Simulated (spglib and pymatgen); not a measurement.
Simulated powder pattern, Cu Kα1, λ = 1.54056 Å (kinematic, ideal powder, no thermal factors, no anomalous dispersion; the 14 strongest lines at most, above 1 %, up to 2θ = 90°):

```csv
2θ (°),I/Imax (%)
11.71,33
24.07,13
27.92,20
29.49,100
29.80,21
33.42,51
38.08,32
47.77,31
48.19,12
49.29,8.9
53.93,15
59.91,17
64.03,9.5
73.31,8.7
```

Problem. To which candidate does the pattern belong?
A. RbSnCl3, R3c, hexagonal axes (No. 161), a = b = 7.9917 Å, c = 19.0392 Å, α = β = 90.00°, γ = 120.00°
B. Cs2SnBr6, Fm-3m (No. 225), a = b = c = 10.9863 Å, α = β = γ = 90.00°
C. Rb3Sn4Au, Pmmn, origin choice 1 (No. 59), a = 7.2742 Å, b = 13.2187 Å, c = 6.6226 Å, α = β = γ = 90.00°
D. RbSn2Br5, I4/mcm (No. 140), a = b = 8.4724 Å, c = 15.0956 Å, α = β = γ = 90.00°

Solution. D, RbSn2Br5, I4/mcm (No. 140), a = b = 8.4724 Å, c = 15.0956 Å, α = β = γ = 90.00°

Other candidates: Rb3Sn4Au, DFT-relaxed, Materials Project mp-17401; Cs2SnBr6, DFT-relaxed, Materials Project mp-641923; RbSnCl3, DFT-relaxed, Materials Project mp-998611.

Structure: Materials Project mp-567780, relaxed with DFT. Analysis: spglib and pymatgen, 0.01 Å.
